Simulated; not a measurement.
# AsAu3 (model cell, started as BiF3 type): a soft mode frozen in, part 2 of 2

Aim: this structure of AsAu3 (model cell, started as BiF3 type) is to be tested for unstable modes, and one is followed downhill.

DFT PBEsol, scalar-relativistic, plane waves, norm-conserving pseudopotentials.

So far. Step 4 (The mode frozen in, largest atomic shift 0.45 Å): The run ends at a pressure of 4.95 GPa, with forces up to 0.11 eV/Å. Step 5 (Energy along the mode, all amplitudes (two of the runs …): The lowest of the steps tried is at 0.45 Å, 29.0 meV/atom below the parent; the bottom of the well need not coincide with a step.

The structure was built from a prototype and need not be the compound's stable phase.

### 6. Relaxing from the distorted cell

Starting from the lowest point found, all atoms and the cell are let go, so that strain and other modes of the same symmetry can join in.

Input file input.yaml:

```yaml
crystal:
  lattice:
    - [0.0, 3.2734742778, 3.2734742778]
    - [3.2734742778, 0.0, 3.2734742778]
    - [3.2734742778, 3.2734742778, 0.0]
  atoms:
    - { symbol: As, position: [-0.0687343113, 0.0687343113, -0.0687343113] }
    - { symbol: Au, position: [0.2583951725, 0.2416048275, 0.2583951725] }
    - { symbol: Au, position: [0.7583951725, 0.7416048275, 0.7583951725] }
    - { symbol: Au, position: [0.5093546209, 0.4906453791, 0.5093546209] }
kpoints:
  mp_grid: { grid: [10, 10, 10] }
hamiltonian:
  xc: pbesol
  pseudopotentials: { kind: nc }
scf:
  occupations: { method: methfessel_paxton, width: 0.15 }
output:
  forces: true
  stress: true
  eigenvalues: true
relax:
  adjacent_minimum: "off"
  f_tol: 0.002
  max_steps: 120
  cell: { stress_tol: 0.03 }
```

The run is started by

```bash
dft run input.yaml --threads 4 --pin off --max-ram 7168MiB --backend cpu --events-out ev --progress --plain --runs-dir out
```

Numbers of over 12 decimals in the logs are rounded to 6 here.

The log of the run:

```text
[...]
Crystal: 4 atoms, lattice volume = 70.155 Å³
Basis set: ecut = 1142.878222 eV, 6183 PW (Γ), exchange–correlation on 108×108×108 points (8 copies of the dense FFT grid, shifted against one another)
Bands: 44, of which v1, the nominal top of the filled ones, is band 36 counted from 1 (35 counted from 0)
Symmetry: 8 space group operations
[...]
k-points: 102 of 1000 (time reversal used)
[...]
SCF iter   1: F=—  HF=-14919.317729 eV  |F-HF|=—  |Δ(HF+E_count)|=         —  Δρ=1.03e-1  dr2=1.09e1  ethr=3.10e-3  ⟨swp⟩=9.4  Hψ=20167  notcnv=0  defer=17
[...]
SCF iter   9: F=-14916.478333 eV  HF=-14916.478333 eV  |F-HF|=1.36e-8  |Δ(HF+E_count)|=   6.81e-8  S|Δr|=    0.00e0  Δρ=5.00e-6  dr2=2.33e-8  ethr=1.39e-10  ⟨swp⟩=16.2  Hψ=27148  notcnv=0
SCF 1 converged in 9 iterations: F = -14916.478333 eV  dr2 = 2.33e-8
relax step   1: F+E_penalty+E_count = -14916.47833337 eV  Δ(F+E_penalty+E_count) = +0.000e0 eV  max|allowed force component| = 1.071e-1 eV/Å  Δτ_max = 0.0000 Å  P = +4.949 GPa  Ω = 70.155 Å³  (9 SCF iters, dr2 threshold 1.00e-7 eV, accepted)
Crystal: 4 atoms, lattice volume = 77.602 Å³
Basis set: ecut = 1142.878222 eV, 6791 PW (Γ), exchange–correlation on 108×108×108 points (8 copies of the dense FFT grid, shifted against one another)
[...]
iter 1 solved again at ethr=1.89e-4 eV; its pass at ethr=3.10e-3 eV (dr2=1.36e-1 eV) is discarded
[...]
SCF iter   7: F=-14916.438781 eV  HF=-14916.438781 eV  |F-HF|=1.16e-7  |Δ(HF+E_count)|=   1.45e-7  S|Δr|=    0.00e0  Δρ=1.73e-5  dr2=2.28e-7  ethr=5.56e-10  ⟨swp⟩=10.1  Hψ=24045  notcnv=0
SCF 2 converged in 7 iterations: F = -14916.438781 eV  dr2 = 2.28e-7
relax step   2: F+E_penalty+E_count = -14916.43878116 eV  Δ(F+E_penalty+E_count) = +3.955e-2 eV  max|allowed force component| = 3.731e-1 eV/Å  Δτ_max = 0.0713 Å  P = -6.280 GPa  Ω = 77.602 Å³  energy of the carried Pulay correction = -7.004e-4 eV  (7 SCF iters, dr2 threshold 4.00e-7 eV, rejected (line search))
Crystal: 4 atoms, lattice volume = 73.033 Å³
Basis set: ecut = 1142.878222 eV, 6359 PW (Γ), exchange–correlation on 108×108×108 points (8 copies of the dense FFT grid, shifted against one another)
[...]
SCF iter  11: F=-14916.526782 eV  HF=-14916.526782 eV  |F-HF|=0.00e0  |Δ(HF+E_count)|=  1.09e-11  S|Δr|=    0.00e0  Δρ=6.59e-8  dr2=3.36e-12  ethr=1.00e-12  ⟨swp⟩=8.5  Hψ=25978  notcnv=0
SCF 3 converged in 11 iterations: F = -14916.526782 eV  dr2 = 3.36e-12
relax step   3: F+E_penalty+E_count = -14916.52678222 eV  Δ(F+E_penalty+E_count) = -4.845e-2 eV  max|allowed force component| = 7.723e-2 eV/Å  Δτ_max = 0.0304 Å  P = -0.276 GPa  Ω = 73.033 Å³  energy of the carried Pulay correction = -2.793e-4 eV  (11 SCF iters, accepted)
[... from here on, the SCF cycles and remarks between the steps are left out ...]
relax step   4: F+E_penalty+E_count = -14916.53315207 eV  Δ(F+E_penalty+E_count) = -6.370e-3 eV  max|allowed force component| = 4.485e-2 eV/Å  Δτ_max = 0.0212 Å  P = +0.076 GPa  Ω = 73.082 Å³  energy of the carried Pulay correction = -2.840e-4 eV  (5 SCF iters, dr2 threshold 4.00e-7 eV, accepted)
relax step   5: F+E_penalty+E_count = -14916.54463392 eV  Δ(F+E_penalty+E_count) = -1.148e-2 eV  max|allowed force component| = 1.697e-1 eV/Å  Δτ_max = 0.0087 Å  P = +0.156 GPa  Ω = 72.978 Å³  energy of the carried Pulay correction = -2.741e-4 eV  (6 SCF iters, dr2 threshold 4.00e-7 eV, accepted)
relax step   6: F+E_penalty+E_count = -14916.55683208 eV  Δ(F+E_penalty+E_count) = -1.220e-2 eV  max|allowed force component| = 6.673e-2 eV/Å  Δτ_max = 0.0478 Å  P = +0.080 GPa  Ω = 72.241 Å³  energy of the carried Pulay correction = -2.035e-4 eV  (6 SCF iters, dr2 threshold 4.00e-7 eV, accepted)
relax step   7: F+E_penalty+E_count = -14916.55861956 eV  Δ(F+E_penalty+E_count) = -1.787e-3 eV  max|allowed force component| = 2.375e-2 eV/Å  Δτ_max = 0.0205 Å  P = +0.069 GPa  Ω = 72.127 Å³  energy of the carried Pulay correction = -1.926e-4 eV  (5 SCF iters, dr2 threshold 2.78e-7 eV, accepted)
relax step   8: F+E_penalty+E_count = -14916.55894781 eV  Δ(F+E_penalty+E_count) = -3.282e-4 eV  max|allowed force component| = 4.765e-3 eV/Å  Δτ_max = 0.0100 Å  P = +0.019 GPa  Ω = 72.024 Å³  energy of the carried Pulay correction = -1.827e-4 eV  (5 SCF iters, dr2 threshold 3.53e-8 eV, accepted)
relax step   9: F+E_penalty+E_count = -14916.55895264 eV  Δ(F+E_penalty+E_count) = -4.830e-6 eV  max|allowed force component| = 4.979e-4 eV/Å  Δτ_max = 0.0014 Å  P = -0.001 GPa  Ω = 72.033 Å³  energy of the carried Pulay correction = -1.836e-4 eV  (5 SCF iters, dr2 threshold 1.42e-9 eV, accepted)
relax step  10: F+E_penalty+E_count = -14916.56279256 eV  Δ(F+E_penalty+E_count) = -3.840e-3 eV  max|allowed force component| = 5.092e-4 eV/Å  Δτ_max = 0.0000 Å  P = +0.212 GPa  Ω = 72.033 Å³  stress off target by 3.09e-1 GPa  SCF on the basis re-selected at this cell (its energy is not comparable with the rows above)  (6 SCF iters)
relax step  11: F+E_penalty+E_count = -14916.56334590 eV  Δ(F+E_penalty+E_count) = -5.533e-4 eV  max|allowed force component| = 4.394e-2 eV/Å  Δτ_max = 0.0070 Å  P = -0.104 GPa  Ω = 72.205 Å³  energy of the carried Pulay correction = -1.654e-5 eV  (5 SCF iters, dr2 threshold 2.39e-7 eV, accepted)
relax step  12: F+E_penalty+E_count = -14916.56274998 eV  Δ(F+E_penalty+E_count) = +5.959e-4 eV  max|allowed force component| = 1.930e-2 eV/Å  Δτ_max = 0.0218 Å  P = +0.540 GPa  Ω = 71.747 Å³  energy of the carried Pulay correction = +2.633e-5 eV  (6 SCF iters, dr2 threshold 1.21e-7 eV, rejected (line search))
relax step  13: F+E_penalty+E_count = -14916.56356546 eV  Δ(F+E_penalty+E_count) = -2.196e-4 eV  max|allowed force component| = 2.629e-3 eV/Å  Δτ_max = 0.0064 Å  P = +0.001 GPa  Ω = 72.105 Å³  energy of the carried Pulay correction = -6.640e-6 eV  (10 SCF iters, accepted)
relax step  14: F+E_penalty+E_count = -14916.56356813 eV  Δ(F+E_penalty+E_count) = -2.665e-6 eV  max|allowed force component| = 1.811e-4 eV/Å  Δτ_max = 0.0009 Å  P = -0.002 GPa  Ω = 72.101 Å³  energy of the carried Pulay correction = -6.288e-6 eV  (5 SCF iters, dr2 threshold 4.32e-10 eV, accepted)
Basis set: ecut = 1142.878222 eV, 6357 PW (Γ), exchange–correlation on 108×120×108 points (8 copies of the dense FFT grid, shifted against one another)
[...]
SCF iter   1: F=—  HF=-14916.563827 eV  |F-HF|=—  |Δ(HF+E_count)|=         —  Δρ=1.66e-5  dr2=9.16e-9  ethr=8.06e-8  ⟨swp⟩=5.3  Hψ=38385  notcnv=0
eigensolver tolerance schedule: the retry pair's looser diagonalisation over-reported the residual by 6338.81 of it (diagonalisation noise at 0.20 of the residual, at the tolerance the schedule requests for it); recorded, not acted on — ethr = c·dr2/N_el stays at c = 1.0e-1
SCF iter   2: F=—  HF=-14916.563580 eV  |F-HF|=—  |Δ(HF+E_count)|=   2.46e-4  S|Δr|=    0.00e0  Δρ=8.53e-6  dr2=2.45e-9  ethr=1.27e-11  ⟨swp⟩=3.3  Hψ=11186  notcnv=0
[...]
SCF iter   5: F=-14916.563580 eV  HF=-14916.563580 eV  |F-HF|=7.28e-12  |Δ(HF+E_count)|=  5.46e-12  S|Δr|=    0.00e0  Δρ=7.19e-8  dr2=3.71e-12  ethr=1.00e-12  ⟨swp⟩=11.4  Hψ=29201  notcnv=0
SCF 15 converged in 5 iterations: F = -14916.563580 eV  dr2 = 3.71e-12
relax step  15: F+E_penalty+E_count = -14916.56358046 eV  Δ(F+E_penalty+E_count) = -1.233e-5 eV  max|allowed force component| = 1.768e-4 eV/Å  Δτ_max = 0.0000 Å  P = -0.001 GPa  Ω = 72.101 Å³  stress off target by 6.17e-3 GPa  SCF on the basis re-selected at this cell (its energy is not comparable with the rows above)  (5 SCF iters)
[...]
SCF converged after 5 iterations
[...]
Free energy (F): -14916.563580 eV
[...]
Internal energy: -14916.566992 eV  (E = F + TS)
E sigma→0 (E₀):  -14916.564433 eV
Entropy (-TS):   0.003411 eV (0.853 meV/atom)
Fermi energy:    17.847154 eV
[...]
--- Forces (eV/Å), atoms counted from 1 ---
  atom   1  As     0.00000000    -0.00008774     0.00000000
  atom   2  Au     0.00000000    -0.00004393     0.00000000
  atom   3  Au    -0.00000000    -0.00004393     0.00000000
  atom   4  Au     0.00000000     0.00017722     0.00000000
  max |Σ_I F_I| component: 1.62e-6 eV/Å
--- Stress (GPa, compression-positive) ---
        0.001609       0.000000       0.000000
        0.000000      -0.006168       0.000000
        0.000000       0.000000       0.001609
  P = ⅓ Tr σ = -0.0010 GPa (-0.010 kbar)
--- Band table (eV; the first three rows and the last of 102) ---
  k-point 0: bands = [... 32 lower, 15.0293, 15.2296, 17.7965, 17.7965, 18.8931, 20.5894, 21.9242, 22.7754, ... 4 higher]
  k-point 1: bands = [... 32 lower, 14.9979, 15.2070, 17.7533, 17.8360, 19.0426, 19.9834, 21.9750, 22.3748, ... 4 higher]
  k-point 2: bands = [... 32 lower, 14.9707, 15.2526, 17.4483, 17.9314, 18.8370, 19.5767, 21.7615, 21.7770, ... 4 higher]
  k-point 101: bands = [... 32 lower, 14.5250, 15.3066, 15.3066, 16.2987, 17.2227, 18.2418, 23.0953, 24.3533, ... 4 higher]
--- Relaxed structure (13 steps of the walk, 11 accepted, 2 SCFs on fresh bases) ---
  F+E_penalty+E_count = -14916.56358046 eV   max|allowed force component| = 1.768e-4 eV/Å   (the final SCF, on the basis selected at the relaxed cell)
  cell:  # Å, volume = 72.1012 Å³
    - [0, 2.979720, 3.478312]
    - [3.478312, 0, 3.478312]
    - [3.478312, 2.979720, 0]
  atoms:
    - { symbol: As, position: [-0.067216, 0.067216, -0.067216] }
    - { symbol: Au, position: [0.263559, 0.236441, 0.263559] }
    - { symbol: Au, position: [0.763559, 0.736441, 0.763559] }
    - { symbol: Au, position: [0.497510, 0.502490, 0.497510] }
```

The job ended after 11 min (4 threads of Arm Neoverse V2, shared host; peak memory 1.2 GiB; 34 min of CPU time).

Relaxation path:

| step | energy less that of the first step (eV) | largest force component (eV/Å) | pressure (GPa) | volume (Å³) |
| --- | --- | --- | --- | --- |
| 1 | 0.0000 | 0.1071 | 4.95 | 70.15 |
| 2 | 0.0396 | 0.3731 | -6.28 | 77.60 |
| 3 | -0.0484 | 0.0772 | -0.28 | 73.03 |
| 4 | -0.0548 | 0.0448 | 0.08 | 73.08 |
| 5 | -0.0663 | 0.1697 | 0.16 | 72.98 |
| 6 | -0.0785 | 0.0667 | 0.08 | 72.24 |
| 7 | -0.0803 | 0.0238 | 0.07 | 72.13 |
| 8 | -0.0806 | 0.0048 | 0.02 | 72.02 |
| 9 | -0.0806 | 0.0005 | 0.00 | 72.03 |
| 10* | -0.0845 | 0.0005 | 0.21 | 72.03 |
| 11 | -0.0850 | 0.0439 | -0.10 | 72.20 |
| 12 | -0.0844 | 0.0193 | 0.54 | 71.75 |
| 13 | -0.0852 | 0.0026 | 0.00 | 72.10 |
| 14 | -0.0852 | 0.0002 | 0.00 | 72.10 |
| 15* | -0.0852 | 0.0002 | 0.00 | 72.10 |

Relaxation steps marked * repeat the geometry before them on a plane-wave basis chosen anew for their cell, so energy and pressure can jump there. Relaxation steps 2, 12 were tried and not accepted.

The run keeps the 8 symmetry operations that it works with, so distortions that break them were not tested.

| conventional cell, symmetrised | before | after | change |
| --- | --- | --- | --- |
| a (Å) | 4.629 | 4.919 | +6.3 % |
| b (Å) | 4.629 | 4.919 | +6.3 % |
| c (Å) | 6.547 | 5.959 | -9.0 % |
| volume (Å³/atom) | 17.54 | 18.03 | +2.8 % |

The atoms that moved most (Å, as changes of fractional coordinates times the final cell):

| atom | dx | dy | dz | length |
| --- | --- | --- | --- | --- |
| Au4 | 0.000 | -0.071 | 0.000 | 0.071 |
| Au2 | 0.000 | 0.031 | 0.000 | 0.031 |
| Au3 | 0.000 | 0.031 | 0.000 | 0.031 |
| As1 | 0.000 | 0.009 | 0.000 | 0.009 |

Numbers from this step:

- pressure: -9.83e-4 GPa
- volume per atom: 18.03 Å³

The distorted start has space group I4mm; the relaxation ends in I4mm.

### 7. The new phase in its own primitive cell

The relaxed structure is symmetrised, reduced to its primitive cell and relaxed tightly, as its phonons need.

input.yaml, the sections that differ from step 6:

```yaml
crystal:
  lattice:
    - [-2.4595377603, 2.4595377603, 2.9797196267]
    - [2.4595377603, -2.4595377603, 2.9797196267]
    - [2.4595377603, 2.4595377603, -2.9797196267]
  atoms:
    - { symbol: As, position: [0.0672164545, 0.0672164545, 0.0] }
    - { symbol: Au, position: [0.7364414055, 0.2364414055, 0.5] }
    - { symbol: Au, position: [0.2364414055, 0.7364414055, 0.5] }
    - { symbol: Au, position: [0.5024900799, 0.5024900799, 0.0] }
relax:
  adjacent_minimum: "off"
  f_tol: 0.001
  max_steps: 60
  cell: { stress_tol: 0.01 }
# kpoints, hamiltonian, scf, output: as in step 6
```

The log of the run:

```text
[...]
Crystal: 4 atoms, lattice volume = 72.101 Å³
Basis set: ecut = 1142.878222 eV, 6357 PW (Γ), exchange–correlation on 108×108×108 points (8 copies of the dense FFT grid, shifted against one another)
Bands: 44, of which v1, the nominal top of the filled ones, is band 36 counted from 1 (35 counted from 0)
Symmetry: 8 space group operations
[...]
cell:  # Å, volume = 72.1012 Å³
    - [-2.4595377603, 2.4595377603, 2.9797196267]
    - [2.4595377603, -2.4595377603, 2.9797196267]
    - [2.4595377603, 2.4595377603, -2.9797196267]
  atoms:
    - { symbol: As, position: [0.067216, 0.067216, 0.0] }
    - { symbol: Au, position: [0.736441, 0.236441, 0.5] }
    - { symbol: Au, position: [0.236441, 0.736441, 0.5] }
    - { symbol: Au, position: [0.5024900799, 0.5024900799, 0.0] }
[key lines of the parts left out:]
SCF converged after 6 iterations
Free energy (F): -14916.563580 eV
Fermi energy:    17.847154 eV
P = ⅓ Tr σ = -0.0010 GPa (-0.010 kbar)
```

It took 92 s on 4 threads; peak memory 1.1 GiB; 5 min of CPU time.

Little changed from the start: no atom moved by 0.005 Å and no cell edge by 0.1 %.

The largest force component left is 0.18 meV/Å and the pressure is -0.001 GPa, within the tolerances set. The cell now holds 18.03 Å³/atom.

### 8. Modes of the new phase

A relaxed structure may still be a saddle point, so its zone-centre modes are computed. No field response is asked, since the mesh shows no gap.

input.yaml: that of step 7 with these lines changed.

```diff
@@ -18,9 +18,4 @@
 output:
-  forces: true
-  stress: true
   eigenvalues: true
-relax:
-  adjacent_minimum: "off"
-  f_tol: 0.001
-  max_steps: 60
-  cell: { stress_tol: 0.01 }
+phonons:
+  method: dfpt
```

The log of the run:

```text
[...]
Crystal: 4 atoms, lattice volume = 72.101 Å³
Basis set: ecut = 1142.878222 eV, 6357 PW (Γ), exchange–correlation on 108×108×108 points (8 copies of the dense FFT grid, shifted against one another)
Bands: 44, of which v1, the nominal top of the filled ones, is band 36 counted from 1 (35 counted from 0)
Symmetry: 8 space group operations
k-points: 171 of 1000 (irreducible under 4 space group operations, time reversal used)
[...]
SCF iter   1: F=—  HF=-14919.433155 eV  |F-HF|=—  |Δ(HF+E_count)|=         —  Δρ=1.02e-1  dr2=1.12e1  ethr=3.10e-3  ⟨swp⟩=9.4  Hψ=33347  notcnv=0  defer=25
[...]
SCF iter  12: F=-14916.563580 eV  HF=-14916.563580 eV  |F-HF|=1.82e-12  |Δ(HF+E_count)|=  1.09e-11  S|Δr|=    0.00e0  Δρ=6.56e-8  dr2=3.29e-12  ethr=1.00e-12  ⟨swp⟩=18.3  Hψ=54744  notcnv=0
SCF 1 converged in 12 iterations: F = -14916.563580 eV  dr2 = 3.29e-12
[...]
SCF converged after 12 iterations
[...]
Free energy (F): -14916.563580 eV
[...]
Internal energy: -14916.566992 eV  (E = F + TS)
E sigma→0 (E₀):  -14916.564433 eV
Entropy (-TS):   0.003411 eV (0.853 meV/atom)
Fermi energy:    17.847154 eV
[...]
--- Band table (eV; the first three rows and the last of 171) ---
  k-point 0: bands = [... 32 lower, 15.0293, 15.2296, 17.7965, 17.7965, 18.8931, 20.5894, 21.9242, 22.7754, ... 4 higher]
  k-point 1: bands = [... 32 lower, 15.0052, 15.2678, 17.3959, 18.0530, 18.9205, 20.4839, 21.1834, 21.9801, ... 4 higher]
  k-point 2: bands = [... 32 lower, 15.0849, 15.3773, 16.7768, 18.2284, 18.4829, 20.2262, 20.7140, 21.4580, ... 4 higher]
  k-point 170: bands = [... 32 lower, 14.5250, 15.3066, 15.3066, 16.2987, 17.2227, 18.2418, 23.0953, 24.3533, ... 4 higher]
[...]
ASR residual: 7.169e-5 → 0.000e0 eV/Å²; symmetrization residual: 4.684e-5 eV/Å²
  ASR residual per site (eV/Å²): 7.17e-5 6.71e-5 6.71e-5 2.93e-5
[...]
```

Run time: 11 min. Hardware: 4 threads; peak memory 4.6 GiB.

Numbers from this step:

```
sum-rule residual before enforcement                    : 7.17e-5 eV/Å²
point group                                             : 4mm
highest optical mode at the zone centre (no LO-TO term) : 150.4 cm⁻¹
lowest optical zone-centre mode                         : -7.35 cm⁻¹
```

Patterns of degenerate modes are one choice out of their space. Modes at Γ, with each element's share of the kinetic energy (negative means imaginary):

| mode | frequency (cm⁻¹) | symmetry | As % | Au % |
| --- | --- | --- | --- | --- |
| 1 | -7.3 | E | 41 | 59 |
| 2 | -7.3 | E | 41 | 59 |
| 3 | 0.0 | acoustic | 11 | 89 |
| 4 | 0.0 | acoustic | 11 | 89 |
| 5 | 0.0 | acoustic | 11 | 89 |
| 6 | 81.5 | A1 | 11 | 89 |
| 7 | 99.6 | B1 | 0 | 100 |
| 8 | 101.7 | E | 11 | 89 |
| 9 | 101.7 | E | 11 | 89 |
| 10 | 130.1 | E | 37 | 63 |
| 11 | 130.1 | E | 37 | 63 |
| 12 | 150.4 | A1 | 78 | 22 |

Displacements in mode 6 (81.5 cm⁻¹), the largest set to 1:
```
As1  0.00  0.00  0.78
Au2  0.00  0.00 -0.65
Au3  0.00  0.00 -0.65
Au4  0.00  0.00  1.00
```

Displacements in mode 10 (130.1 cm⁻¹), the largest set to 1:
```
As1  0.25 -1.00  0.00
Au2 -0.03  0.68  0.00
Au3 -0.17  0.11  0.00
Au4  0.10 -0.41  0.00
```

Before it was imposed, the acoustic sum rule was missed by 7.2e-5 eV/Å². Small misses are needed for a sound result but don't prove that mesh and cutoff are converged. The lowest optical mode is slightly imaginary, 7.3i cm⁻¹, too near zero to call.

### 9. What came out

* unstable mode of the parent: q = (0, 0, 0), 64i cm⁻¹
* depth at the lowest point sampled: 29.0 meV/atom
* largest atomic shift at that point: 0.45 Å
* space group reached (within 0.01 Å): I4mm
* energy gained over the parent (first relaxation, on the mesh of the frozen mode): 50.5 meV/atom
* volume per atom, phase reached: 18.0 Å³
* lowest optical zone-centre mode, phase reached: -7.3 cm⁻¹
* highest optical mode at the zone centre (no LO-TO term), phase reached: 150 cm⁻¹

Along this mode the structure falls into I4mm, 50.5 meV/atom below the parent. At the parent's cell the well is 29.03 meV/atom deep on the steps tried, with its lowest point at a shift of 0.45 Å. Relaxing atoms and cell changes the gain by +21.48 meV/atom against the lowest step (energies at zero smearing). The lowest mode at the zone centre of the new cell, 7.3i cm⁻¹, is too near zero to call. Each path keeps the symmetry of its pattern, so a lower phase may lie along a pattern not tried. With no gap, or one that is small against the smearing, the frequencies hang on the k mesh and the smearing, most of all near Kohn anomalies. An optical mode within 15 cm⁻¹ of zero is at the mercy of small errors in the force constants, and even its sign is uncertain. Spin-orbit coupling is left out, which can matter for the heavy elements here. The starting cell was built on a prototype and not taken from a measurement, so the phase need not exist.

[Logs are printed without paths, hosts, clocks, repeated set-up lines and the standing remarks that a program may print on its own settings, such as how far it seeks lower states.]

[Hosts, paths, dates, database ids (printed as entryN), source tags and the programs' standing remarks are cut or masked in the printed files.]
